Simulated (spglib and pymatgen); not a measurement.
Space group Pm-3m (No. 221); a = 4.215 Å, b = 4.215 Å, c = 4.215 Å, α = 90.00°, β = 90.00°, γ = 90.00°

```csv
atom,site,symmetry,x,y,z
Ho,1a,m-3m,0.0000,0.0000,0.0000
Al,3c,4/mm.m,0.0000,0.5000,0.5000
```

Task: Expand the sites to the full conventional cell.

Result: 4 atoms, in fractional coordinates:

```tsv
atom	x	y	z
Ho	0.0000	0.0000	0.0000
Al	0.0000	0.5000	0.5000
Al	0.5000	0.0000	0.5000
Al	0.5000	0.5000	0.0000
```

The structure is the DFT-relaxed one (GGA, GGA+U or r2SCAN) of Materials Project entry mp-1877. (spglib and pymatgen; tolerance 0.01 Å.)
